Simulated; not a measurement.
# Bethe-Salpeter calculation for KMgF3 (Pm-3m)

Aim: the lowest excitons of KMgF3 (Pm-3m), their binding, and the absorption edge.

Main program and level: unnamed code; G0W0 and the Bethe-Salpeter equation on PBE, plane waves, PAW.

## (1) Set-up

It takes space group Pm-3m (No. 221, cubic). The conventional cell has a = 3.986 Å, b = 3.986 Å, c = 3.986 Å, α = 90.00°, β = 90.00°, γ = 90.00°. Nearest to K lie 12 F at 2.82 Å. Nearest to Mg lie 6 F at 1.99 Å. Nearest to F lie 2 Mg at 1.99 Å and 4 K at 2.82 Å. Farther neighbours and most contacts between anions are not listed.

The cell and positions come from the Crystallography Open Database and are kept as given unless a step says otherwise.

## (2) G0W0 for the gap opening

Now the one-shot GW correction: screening in the RPA, then the self-energy of the levels asked for. This step takes PAW set soft_1 files.

This step: G0W0 on PBE, plane waves, PAW; PAW set soft_1.

input.yaml

```yaml
crystal:
  lattice:
    - [3.9859, 0.0, 0.0]
    - [0.0, 3.9859, 0.0]
    - [0.0, 0.0, 3.9859]
  atoms:
    - { symbol: K, position: [0.5, 0.5, 0.5] }
    - { symbol: Mg, position: [0.0, 0.0, 0.0] }
    - { symbol: F, position: [0.5, 0.0, 0.0] }
    - { symbol: F, position: [0.0, 0.5, 0.0] }
    - { symbol: F, position: [0.0, 0.0, 0.5] }
kpoints:
  mp_grid: { grid: [4, 4, 4] }
hamiltonian:
  xc: pbe
  pseudopotentials: { kind: paw, paw: { folder: soft_1 } }
scf:
  occupations: { method: fixed }
gw:
  n_empty_bands: 406
  ecut_chi: 200.0
  qp_bands: [v2, c2]
  qp_kpoints: band_edges
  screening: { model: contour_deformation }
```

Launch:

```bash
> dft run input.yaml --threads 2 --pin off --max-ram 92160MiB --backend cuda --events-out ev --progress --plain --runs-dir out --devices 1 --max-vram 13GiB
```

Numbers of over 12 decimals in the logs are rounded to 6 here.

Log:

```text
GPUs: using 1 of 1 available (devices: 1).
Engine: dft, x86_64-unknown-linux-gnu
Pseudopotentials: kind: paw
Pseudopotential: K, paw, valence charge 9, recommended cutoff 420 eV (normal), soft_1/K.paw
Pseudopotential: Mg, paw, valence charge 10, recommended cutoff 420 eV (normal), soft_1/Mg.paw
Pseudopotential: F, paw, valence charge 7, recommended cutoff 420 eV (normal), soft_1/F.paw
Functional definition: PBE
  parameter kappa = 0.804
  parameter beta = 0.066725
  exchange = pbe_x(kappa = kappa, mu = beta*pi^2/3)
  correlation = pbe_c(beta = beta)
device memory: the entry about to start is reckoned to put 0.6 GiB on a device that reports 66.7 GiB free (of which the cap on the GPU budget leaves the run 13.0 GiB)
GPU FFT provider: cuFFT
GPU libraries: cuBLAS 13.8.2, cuFFT 12.4.0, cuSOLVER 12.3.4
Crystal: 5 atoms, lattice volume = 63.326 Å³
Basis set: ecut = 420 eV, 1237 PW (Γ)
Bands: 25, of which v1, the nominal top of the filled ones, is band 20 counted from 1 (19 counted from 0)
Symmetry: 48 space group operations
Space group: Pm-3m (ITA 221), of the structure as read, at distance tolerance 4.0e-5 Å
k-points: 10 of 64
Non-local potential: K, projectors of the file, l = 0: 3, l = 1: 2, l = 2: 2
Non-local potential: Mg, projectors of the file, l = 0: 3, l = 1: 2, l = 2: 1
Non-local potential: F, projectors of the file, l = 0: 2, l = 1: 2, l = 2: 1
PAW form: soft (Blöchl's): semilocal exchange-correlation on the pseudo side does not see the compensation charge
PAW one-centre angular grid: K, 110 points (default); XC on 64 Gauss nodes
PAW one-centre angular grid: Mg, 110 points (default); XC on 64 Gauss nodes
[...]
k-point 9: bands = [... 16 lower, 1.7167, 2.8226, 2.8226, 2.8226, 13.2845, 13.2845, 13.2845, 16.7871, ... 1 higher]
--- G₀W₀: contour deformation, 6 samples at zero and on the imaginary axis and 2 off it, 64 q-points, 406 empty bands' worth ---
  eigenvalues of the whole cell's RPA ε∞ on this k-mesh (on a slab, of 1 + 4πα/V) = 2.0069, 2.0069, 2.0069; static W/v taken at q = 0 is 0.498282
  bands read: the sum over 426 bands ends inside a degenerate multiplet in 2 slots, whose members it reads at an even weight; the widest, k=0: bands 426 to 428 (counted from 1) at 1/3 each
  gw.qp_kpoints: band_edges: 10 of 10 stored k-points solved, in 1 pass; an edge of the gap read off the rows below is read off those points alone
    ik  band        ε_KS         Σx   Σc(E_QP)       V_xc       Z   E_QP_lin       E_QP  E_QP is
     0    19      2.5020   -31.8158     5.1666   -24.0067  0.8096    -0.2006    -0.1405  root
     0    20      2.5020   -31.8158     5.1666   -24.0067  0.8096    -0.2006    -0.1405  root
     0    21     10.1564    -7.2035    -3.3025   -11.8817  0.8898    11.5395    11.5322  root
     0    22     12.9138    -5.0359    -3.5461   -10.4619  0.8904    14.8099    14.7937  root
     1    19      2.3972   -31.6275     5.1840   -23.7754  0.8092    -0.3333    -0.2709  root
     1    20      2.3972   -31.6275     5.1840   -23.7754  0.8092    -0.3333    -0.2709  root
     1    21     11.1709    -8.1451    -3.2681   -12.9044  0.8841    12.6711    12.6621  root
     1    22     13.4064    -5.8786    -3.5546   -11.4573  0.8856    15.4503    15.4306  root
[...]
9    19      2.8226   -32.0704     5.2878   -24.1569  0.8076     0.1369     0.1968  root
     9    20      2.8226   -32.0704     5.2878   -24.1569  0.8076     0.1369     0.1968  root
     9    21     13.2845    -6.2326    -3.6462   -11.9028  0.8864    15.3278    15.3086  root
     9    22     13.2845    -6.2326    -3.6462   -11.9028  0.8864    15.3278    15.3086  root
[key lines of the parts left out:]
SCF converged after 8 iterations
Free energy (F): -5894.704414 eV
Fermi energy:    2.822569 eV
```

Elapsed: 21 s, on 1 × NVIDIA H100 80GB HBM3 (shared by 6 runs) with 2 threads of AMD EPYC 7R13 (Zen 3), shared host; peak memory 1.4 GiB.

This step gave:

| Quantity | Value |
| --- | --- |
| bands summed | 426 |
| RPA ε∞ on this mesh (eigenvalues) | 2.007, 2.007, 2.007 |
| plane waves in the screening matrix | 437 |
| q-points in the mesh | 64 |
| G0W0 gap on the mesh | 11.34 eV |
| k of the valence top | -0.5, -0.5, -0.5 |
| k of the conduction bottom | 0, 0, 0 |
| starting gap on the mesh | 7.334 eV |
| Z at the valence top | 0.8076 |
| Z at the conduction bottom | 0.8898 |
| least direct G0W0 gap on the computed points | 11.67 eV |

The gap on the mesh goes from 7.33 eV to 11.34 eV, a correction of +4.00 eV. Between the two edge states, bare exchange in place of the xc potential would open the gap by 12.59 eV, and correlation takes back 8.59 eV.

The least gap on the mesh changes by +4.001 eV and the levels at the start's least direct gap part by 4.018 eV; the latter is taken as a rigid shift (scissors) of the empty bands in the next step.

## (3) The Bethe-Salpeter equation

Light makes an electron and a hole together. The Bethe-Salpeter equation adds their screened attraction and their exchange, in a window of bands around the gap. The screening is rebuilt for this mesh, statically, with 102 empty bands and 150 eV, which need not match the G0W0 run that gave the shift.

This step: Bethe-Salpeter equation with static RPA screening on PBE, plane waves, PAW; PAW set soft_1.

input.yaml, the sections that differ from step 2:

```yaml
kpoints:
  mp_grid: { grid: [6, 6, 6] }
gw:
  n_empty_bands: 102
  ecut_chi: 150
  qp_bands: [v1, c1]
  qp_kpoints: []
  bse:
    transition_bands: [v8, c5]
    qp_source: scissors
    spin: both
    broadening: 0.15
    e_max: 18
    de: 0.1
    n_excitons: 12
    scissors: 4.018
# crystal, hamiltonian, scf: as in step 2
```

Log:

```text
GPUs: using 1 of 1 available (devices: 1).
[...]
GPU FFT provider: cuFFT
GPU libraries: cuBLAS 13.8.2, cuFFT 12.4.0, cuSOLVER 12.3.4
Crystal: 5 atoms, lattice volume = 63.326 Å³
Basis set: ecut = 420 eV, 1237 PW (Γ)
Bands: 25, of which v1, the nominal top of the filled ones, is band 20 counted from 1 (19 counted from 0)
[... 1 set-up line left out ...]
[...]
k-points: 20 of 216
[...]
GPU buffer pool allocated for 19683 grid points (all kernels)
[...]
SCF iter   1: F=—  HF=-5897.934202 eV  |F-HF|=—  |Δ(HF+E_count)|=         —  Δρ=1.38e-1  dr2=9.73e0  ethr=3.10e-3  ⟨swp⟩=4.0  Hψ=2200  notcnv=0  defer=29
[...]
SCF iter   8: F=-5894.704552 eV  HF=-5894.704552 eV  |F-HF|=2.00e-8  |Δ(HF+E_count)|=   8.37e-7  Δρ=5.02e-6  dr2=1.54e-8  ethr=2.50e-10  ⟨swp⟩=9.4  Hψ=2261  notcnv=0
SCF 1 converged in 8 iterations: F = -5894.704552 eV  dr2 = 1.54e-8
[...]
NSCF: frozen V_eff on 20 k-points, pencils in batches of 32, up to order 100
[...]
NSCF: frozen V_eff on 20 k-points
G₀W₀ screening: q 1/20
[... further progress lines ...]
BSE kernel: spin channel 1/2
BSE solve: spin channel 1/2
BSE kernel: spin channel 2/2
BSE solve: spin channel 2/2
SCF converged after 8 iterations
Free energy (F): -5894.704552 eV
[...]
Internal energy: -5894.704552 eV  (E = F + TS)
E sigma→0 (E₀):  -5894.704552 eV
Fermi energy:    2.822565 eV
[...]
--- Band table (eV; the first three rows and the last of 20) ---
  k-point 0: bands = [... 16 lower, 2.1982, 2.5020, 2.5020, 2.5020, 10.1564, 12.9137, 12.9137, 15.0379, ... 1 higher]
  k-point 1: bands = [... 16 lower, 2.1422, 2.2455, 2.4491, 2.4491, 10.6376, 13.1557, 13.2000, 15.1602, ... 1 higher]
  k-point 2: bands = [... 16 lower, 2.0251, 2.0251, 2.3458, 2.3458, 11.8132, 13.6623, 13.6674, 15.4423, ... 1 higher]
  k-point 19: bands = [... 16 lower, 1.7167, 2.8226, 2.8226, 2.8226, 13.2845, 13.2845, 13.2845, 16.7871, ... 1 higher]
--- G₀W₀: static screening alone, 216 q-points, 102 empty bands' worth ---
[...]
no quasiparticle row is asked (gw.qp_kpoints: []): no self-energy is formed
--- BSE, the full Hamiltonian: transition bands 13..25 (1-based), QP source scissors Δ = 4.0180 eV, η = 0.1500 eV ---
  direct gap over the transition bands E_g = 11.6724 eV
  independent-particle ε₂ (isotropic): the first peak in photon energy that reaches 0.5 of the largest value on the photon grid stands at 15.3000 eV
  singlet: D = 8873 transitions (at most N_k N_v N_c = 216·9·6), matrices of 26.29 MB by symmetry, their asymmetry as assembled 4.91e-13
    solver: dense (8873 poles)
    ε₂ (isotropic): the first peak in photon energy that reaches 0.5 of the largest value on the photon grid stands at 10.2000 eV
    lowest excitons Ω (binding E_g − Ω): Ω1 = 10.2343 eV (1.4381 eV) Ω2 = 10.2343 eV (1.4381 eV) Ω3 = 10.2343 eV (1.4381 eV)
  triplet (exchange-off; dark — its exciton energies are the physical product): D = 8873 transitions (at most N_k N_v N_c = 216·9·6), matrices of 26.29 MB by symmetry, their asymmetry as assembled 4.91e-13
    solver: dense (8873 poles)
[...]
```

The job ended after 22 s (1 × NVIDIA H100 80GB HBM3 (shared by 6 runs) with 2 threads; peak memory 1.6 GiB).

This step gave:

```
RPA ε∞ on this mesh (eigenvalues)                              : 2.007, 2.007, 2.007
lowest singlet exciton                                         : 10.23 eV
binding of the lowest state below the direct gap               : 1.438 eV
first strong exciton (over a fiftieth of the strongest listed) : 10.23 eV
direct gap of the transition levels                            : 11.67 eV
transitions in the window                                      : 8873
lowest triplet exciton                                         : 10.01 eV
triplet binding                                                : 1.667 eV
```

The binding is 1.7 times the screened Coulomb term of one mesh cell (0.85 eV), so it is not shown settled.

The lowest singlet stands at 10.234 eV, 1.438 eV under the least direct gap on its mesh.

Singlet. Exciton lines, with heights relative to the strongest:

| position (eV) | lines merged | label | weight, relative |
| --- | --- | --- | --- |
| 10.234 | 3 | binding 1.438 eV | 100 |
| 10.383 | 3 | binding 1.289 eV | 0.0 |
| 11.109 | 3 | binding 0.564 eV | 19 |
| 11.302 | 3 | binding 0.371 eV | 0.0 |

Labels count from the least direct gap. A state built on deeper or higher bands can be bound though it lies near or above that gap.

The ε₂ has structure finer than the step of the table below, so its rows give means over 0.5 eV, whole bins alone (the curve runs from 0 to 18 eV). Peaks (eV: height): BSE xx=yy=zz 10.20: 5.42, 11.10: 1.34, 12.40: 1.78; no interaction, no local fields xx=yy=zz 14.00: 1.21, 15.30: 2.45.

Lorentzian half-width 0.15 eV; transition window only. Limits: finite bands, cutoff and mesh; exciton not shown settled in the k mesh. The ε₂ by photon energy; means over each step:

| photon energy (eV) | BSE xx=yy=zz | no interaction, no local fields xx=yy=zz |
| --- | --- | --- |
| 0.5 | 4.4e-4 | 2.0e-4 |
| 1.0 | 9.0e-4 | 4.0e-4 |
| 1.5 | 0.00138 | 6.1e-4 |
| 2.0 | 0.00189 | 8.3e-4 |
| 2.5 | 0.00246 | 0.00106 |
| 3.0 | 0.00309 | 0.00131 |
| 3.5 | 0.00383 | 0.00157 |
| 4.0 | 0.00469 | 0.00187 |
| 4.5 | 0.00573 | 0.00219 |
| 5.0 | 0.00703 | 0.00256 |
| 5.5 | 0.00867 | 0.00298 |
| 6.0 | 0.0108 | 0.00347 |
| 6.5 | 0.0138 | 0.00404 |
| 7.0 | 0.0180 | 0.00472 |
| 7.5 | 0.0245 | 0.00556 |
| 8.0 | 0.0353 | 0.00659 |
| 8.5 | 0.0557 | 0.00792 |
| 9.0 | 0.104 | 0.00968 |
| 9.5 | 0.286 | 0.0121 |
| 10.0 | 2.34 | 0.0157 |
| 10.5 | 2.14 | 0.0217 |
| 11.0 | 0.937 | 0.0348 |
| 11.5 | 0.905 | 0.100 |
| 12.0 | 1.26 | 0.253 |
| 12.5 | 1.51 | 0.531 |
| 13.0 | 1.04 | 0.516 |
| 13.5 | 0.533 | 0.566 |
| 14.0 | 0.518 | 1.01 |
| 14.5 | 0.433 | 1.09 |
| 15.0 | 0.585 | 1.95 |
| 15.5 | 0.442 | 2.21 |
| 16.0 | 0.323 | 1.65 |
| 16.5 | 0.287 | 1.12 |
| 17.0 | 0.223 | 1.25 |
| 17.5 | 0.133 | 0.776 |

## (4) Summary of results

| Quantity | Value |
| --- | --- |
| direct gap of the transition levels | 11.672 eV |
| lowest singlet exciton | 10.234 eV (not shown settled in the k mesh) |
| binding of the lowest state below the direct gap | 1.438 eV (not shown settled in the k mesh) |
| first strong exciton (over a fiftieth of the strongest listed) | 10.234 eV (not shown settled in the k mesh) |
| lowest triplet exciton | 10.005 eV (not shown settled in the k mesh) |
| BSE settings | 6×6×6 mesh, bands v8 to c5, scissors 4.018 eV, screening to 150 eV, broadening 0.15 eV |
| known limits | not at the basis limit; coarse k mesh |

What this shows: The lowest singlet lies at 10.234 eV, 1.438 eV below the direct gap of 11.672 eV and is bright. The lowest triplet lies 229 meV below the lowest singlet; electron-hole exchange lifts the singlet. Averaged over the axes and within the window, the tallest peak of ε₂ lies at 15.3 eV without the electron-hole interaction and at 10.2 eV with it (not always the same feature), and its height goes from 2.5 to 5.4; the share of the area under ε₂ that lies below the direct gap goes from 2 % (broadening alone) to 47 %. One cell of this mesh carries a screened Coulomb term of about 0.85 eV (Madelung constant of a cube times e² over ε∞ and the supercell's size), and the binding is 1.7 times that, so this mesh alone does not show it settled. A rigid shift treats all transitions alike. In the G0W0 table the openings from the upper filled bands to the empty bands at the same k run from +4.02 to +5.06 eV (median +4.65), where the shift is +4.02 eV, so peaks stand off by such differences. Screening is static and electronic alone, with no phonons, and the spectrum holds only transitions inside the band window. The 4×4×4 mesh is coarse for this cell (its supercell is 16 Å along the shortest edge). The RPA ε∞ on it, from the PBE start, is 2.01; such meshes misread the long-range screening, most where the gap is narrow. This is the ideal cubic cell; many perovskites, halides above all, are cubic only on average, and local tilts or off-centring can widen the gap.

[Paths, hosts, dates, memory and timing lines, banners, echoed tables and standing remarks are left out of the program output.]

[Logs are printed without paths, hosts, clocks, repeated set-up lines and the standing remarks that a program may print on its own settings, such as how far it seeks lower states.]

[Runs of the session that timed out or met a known fault of the program may be left out.]

[Cells called generated may have been cut or substituted from an entry of the Crystallography Open Database or the Materials Project.]

[Hosts, paths, dates, database ids (printed as entryN), source tags and the programs' standing remarks are cut or masked in the printed files.]
